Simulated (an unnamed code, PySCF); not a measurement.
C3H11ClSi2, SMILES CC[Si@@](C)([SiH3])Cl.

Coordinates come from a r2SCAN-D4/def2-SVP optimisation. The structure was generated by enumeration; whether it is a known compound was not checked. The values are those of a single conformer.

Vertical ionisation energy (IE) and electron affinity (EA) in eV. Rows of orbital energies are one-electron estimates. Where ΔSCF, EOM or ADC give a negative EA the extra electron is unbound and the value depends on the basis.

```json
[
 {"level": "−ε(HOMO), −ε(LUMO), PBE0/def2-TZVP (PySCF)", "IE": "7.71", "EA": "-0.02"},
 {"level": "−ε(HOMO), −ε(LUMO), PBE/def2-TZVP (PySCF)", "IE": "6.55", "EA": "0.84"},
 {"level": "ΔSCF, CAM-B3LYP/def2-SVPD (unnamed code), final states of multiplicity 2 and 2", "IE": "9.71", "EA": "-1.45"},
 {"level": "ΔSCF, PBE/def2-SVPD (unnamed code), final states of multiplicity 2 and 2", "IE": "9.14", "EA": "-1.06"}
]
```

Task: What vertical singlet–triplet gap does ΔSCF give with CAM-B3LYP/def2-SVPD (unnamed code) and with PBE/def2-SVPD (unnamed code)? (The exact figures need the calculation; the answer reports its results.)

Result: 6.04 and 5.37 eV (triplet above singlet where positive).
